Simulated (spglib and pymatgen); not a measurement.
## Ba₃Fe₂WO₉: one structure

A powder of Ba₃Fe₂WO₉ is hexagonal.

Simulated powder pattern, Co Kα, λ = 1.79026 Å (kinematic, ideal powder, no thermal factors, no anomalous dispersion; the 18 strongest lines at most, above 1 %, up to 2θ = 90°):

| 2θ (°) | I/Imax (%) |
|---|---|
| 21.56 | 12 |
| 29.76 | 32 |
| 35.53 | 58 |
| 35.58 | 100 |
| 41.91 | 16 |
| 46.42 | 8.0 |
| 47.05 | 19 |
| 51.16 | 33 |
| 56.06 | 12 |
| 56.12 | 11 |
| 60.35 | 8.5 |
| 63.86 | 22 |
| 63.89 | 19 |
| 68.19 | 8.9 |
| 68.23 | 9.4 |
| 75.32 | 19 |
| 79.34 | 10 |
| 86.15 | 11 |

What lattice and cell parameters give these lines?

Centring P, a = 5.860 Å, b = 5.860 Å, c = 14.384 Å, α = 90.00°, β = 90.00°, γ = 120.00°. Lines: 21.56° (1 0 -1 1), 29.76° (1 0 -1 3), 35.53° (1 0 -1 4), 35.58° (1 1 -2 0), 41.91° (1 0 -1 5), 46.42° (1 1 -2 4), 47.05° (2 0 -2 3), 51.16° (2 0 -2 4), 56.06° (1 0 -1 7), 56.12° (2 0 -2 5), 60.35° (2 1 -3 3), 63.86° (2 1 -3 4), 63.89° (3 0 -3 0), 68.19° (2 0 -2 7), 68.23° (2 1 -3 5), 75.32° (2 2 -4 0), 79.34° (2 1 -3 7), 86.15° (3 1 -4 4). The structure behind the pattern has space group P6₃mc (No. 186); the lines alone need not fix it.

The structure is the DFT-relaxed one (GGA, GGA+U or r2SCAN) of Materials Project entry mp-1228376. Analysis: spglib and pymatgen, 0.01 Å.
